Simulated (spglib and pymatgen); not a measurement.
# BaMgCuF7 structure problem

The cell below is in an arbitrary setting: basis, origin, orientation and order of atoms are not standard.

```yaml
crystal:
  lattice:
    - [-5.35444, 9.35918, 3.75458]
    - [-2.73237, -4.90217, -0.06701]
    - [-7.46784, -1.81608, 12.62698]
  atoms:
    - { symbol: Ba, position: [0.59489, 0.28844, 0.89082] }
    - { symbol: Ba, position: [0.59489, 0.31444, 0.39082] }
    - { symbol: Ba, position: [0.95569, 0.17524, 0.89082] }
    - { symbol: Ba, position: [0.95569, 0.14924, 0.39082] }
    - { symbol: Cu, position: [0.57509, 0.91174, 0.70432] }
    - { symbol: Cu, position: [0.97549, 0.55194, 0.07732] }
    - { symbol: Cu, position: [0.34849, 0.18514, 0.20432] }
    - { symbol: Cu, position: [0.20209, 0.27854, 0.57732] }
    - { symbol: F, position: [0.45459, 0.42784, 0.76572] }
    - { symbol: F, position: [0.75039, 0.43314, 0.13832] }
    - { symbol: F, position: [0.69119, 0.13714, 0.01732] }
    - { symbol: F, position: [0.73589, 0.41114, 0.64142] }
    - { symbol: F, position: [0.24539, 0.97574, 0.14332] }
    - { symbol: F, position: [0.59589, 0.52964, 0.02652] }
    - { symbol: F, position: [0.20439, 0.64424, 0.51592] }
    - { symbol: F, position: [0.46859, 0.68814, 0.88762] }
    - { symbol: F, position: [0.30519, 0.48794, 0.63832] }
    - { symbol: F, position: [0.34619, 0.81944, 0.26572] }
    - { symbol: F, position: [0.80019, 0.03054, 0.64332] }
    - { symbol: F, position: [0.60639, 0.55234, 0.51732] }
    - { symbol: F, position: [0.85939, 0.32654, 0.76432] }
    - { symbol: F, position: [0.46219, 0.65574, 0.39402] }
    - { symbol: F, position: [0.09639, 0.05584, 0.52212] }
    - { symbol: F, position: [0.68329, 0.11704, 0.52652] }
    - { symbol: F, position: [0.09599, 0.03584, 0.01592] }
    - { symbol: F, position: [0.94419, 0.91134, 0.26432] }
    - { symbol: F, position: [0.08199, 0.77554, 0.89402] }
    - { symbol: F, position: [0.86729, 0.34664, 0.25512] }
    - { symbol: F, position: [0.31349, 0.48874, 0.14142] }
    - { symbol: F, position: [0.45419, 0.40784, 0.25952] }
    - { symbol: F, position: [0.95469, 0.93404, 0.75512] }
    - { symbol: F, position: [0.35899, 0.81264, 0.75952] }
    - { symbol: F, position: [0.23709, 0.97494, 0.64022] }
    - { symbol: F, position: [0.08839, 0.80794, 0.38762] }
    - { symbol: F, position: [0.81469, 0.05254, 0.14022] }
    - { symbol: F, position: [0.19159, 0.65104, 0.02212] }
    - { symbol: Mg, position: [0.98079, 0.54974, 0.58162] }
    - { symbol: Mg, position: [0.56979, 0.91394, 0.20002] }
    - { symbol: Mg, position: [0.36239, 0.20654, 0.70002] }
    - { symbol: Mg, position: [0.18819, 0.25714, 0.08162] }
```

Question: Find the space group, the conventional cell and the occupied Wyckoff positions.

Answer: Monoclinic, point group 2/m, Pearson symbol mP40; the primitive cell holds 40 atoms. Sites, in one of the equivalent choices of origin:

Space group P2₁/c (No. 14); a = 5.6126 Å, b = 9.9428 Å, c = 9.7070 Å, α = γ = 90.00°, β = 93.20°

| atom | site | symmetry | x | y | z |
|---|---|---|---|---|---|
| Ba | 4e | 1 | 0.7370 | 0.1804 | 0.0000 |
| Mg | 4e | 1 | 0.3032 | 0.3963 | 0.1908 |
| Cu | 4e | 1 | 0.1936 | 0.1133 | 0.3135 |
| F | 4e | 1 | 0.1084 | 0.5542 | 0.1251 |
| F | 4e | 1 | 0.6342 | 0.4524 | 0.1313 |
| F | 4e | 1 | 0.4693 | 0.2112 | 0.2506 |
| F | 4e | 1 | 0.1129 | 0.0437 | 0.1357 |
| F | 4e | 1 | 0.2598 | 0.1901 | 0.4968 |
| F | 4e | 1 | 0.0263 | 0.2774 | 0.2525 |
| F | 4e | 1 | 0.3841 | 0.4576 | 0.3735 |

The structure is the DFT-relaxed one (GGA, GGA+U or r2SCAN) of Materials Project entry mp-1041212. (spglib and pymatgen; tolerance 0.01 Å.)
